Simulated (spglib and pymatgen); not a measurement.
```cif
data_La4Nb8O28Rb4
_chemical_formula_sum 'Rb4 La4 Nb8 O28'
_space_group_name_H-M_alt 'Imma'
_space_group_IT_number 74
_space_group_name_Hall '-I 2b 2'
_cell_length_a 5.54944
_cell_length_b 22.52194
_cell_length_c 5.58485
_cell_angle_alpha 90.000
_cell_angle_beta 90.000
_cell_angle_gamma 90.000
loop_
_atom_site_label
_atom_site_type_symbol
_atom_site_symmetry_multiplicity
_atom_site_Wyckoff_symbol
_atom_site_fract_x
_atom_site_fract_y
_atom_site_fract_z
_atom_site_occupancy
Rb1 Rb 4 a 0.00000 0.00000 0.00000 1
La1 La 4 e 0.00000 0.75000 0.01450 1
Nb1 Nb 8 h 0.00000 0.14719 0.49548 1
O1 O 8 g 0.25000 0.17582 0.25000 1
O2 O 4 e 0.00000 0.25000 0.56763 1
O3 O 8 h 0.00000 0.06800 0.45029 1
O4 O 8 g 0.25000 0.65568 0.25000 1
```

Question: Treat the ions as point charges Rb +1, La +3, Nb +5, O -2: what are the Madelung potentials and the lattice sum per formula unit?

Answer: Ewald energy -467.90 eV per RbLaNb2O7 (-45145 kJ/mol). Potentials: Rb (4a) -17.03 V, La (4e) -22.63 V, Nb (8h) -49.20 V, O (8g at 0.250, 0.176, 0.250) 29.49 V, O (4e) 27.27 V, O (8h) 18.18 V, O (8g at 0.250, 0.656, 0.250) 28.43 V (zero of potential: the cell average). This is the point-charge term alone, without repulsion, polarisation or covalency.

Coordinates from mp-553965 of the Materials Project (computed, not measured). Worked out with spglib and pymatgen to 0.01 Å.
